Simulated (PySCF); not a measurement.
Gas-phase reaction: 4 SnCl3 + O = 3 SnCl4 + SnO

Computed with PySCF and rigid-rotor harmonic-oscillator thermochemistry at 1 bar. † marks an energy on the PBE0/def2-TZVP geometry and frequencies. CCSD(T) freezes the core. Open shells (unrestricted): SnCl3 (multiplicity 2), O (multiplicity 3); the rest are closed-shell singlets. Spin-orbit splitting is ignored; it lowers the true energy and changes the entropy of O. B3LYP is the form with VWN-RPA correlation. Sn: scalar-relativistic def2 core potential, no spin-orbit coupling. SnCl3: computed as isolated molecules; such fragments, hydroxides, amides, oligomers or adducts are transient or little studied in the gas. CCSD(T) isn't extrapolated to the basis-set limit. Warning, large T1 diagnostic: SnO (CCSD(T)/def2-SVP†).

```json
[
 {"level": "B3LYP/def2-TZVP†", "ΔH°(298 K), kJ": "___"},
 {"level": "BLYP/def2-TZVP†", "ΔH°(298 K), kJ": "-549"},
 {"level": "CCSD(T)/def2-SVP†", "ΔH°(298 K), kJ": "___"},
 {"level": "HF/def2-TZVP†", "ΔH°(298 K), kJ": "-256"},
 {"level": "PBE/def2-TZVP†", "ΔH°(298 K), kJ": "___"},
 {"level": "r2SCAN/def2-TZVP†", "ΔH°(298 K), kJ": "-565"}
]
```

### Question
What belongs in the gaps?

### Answer

- B3LYP/def2-TZVP†, ΔH°(298 K), kJ: -546
- CCSD(T)/def2-SVP†, ΔH°(298 K), kJ: -606
- PBE/def2-TZVP†, ΔH°(298 K), kJ: -588
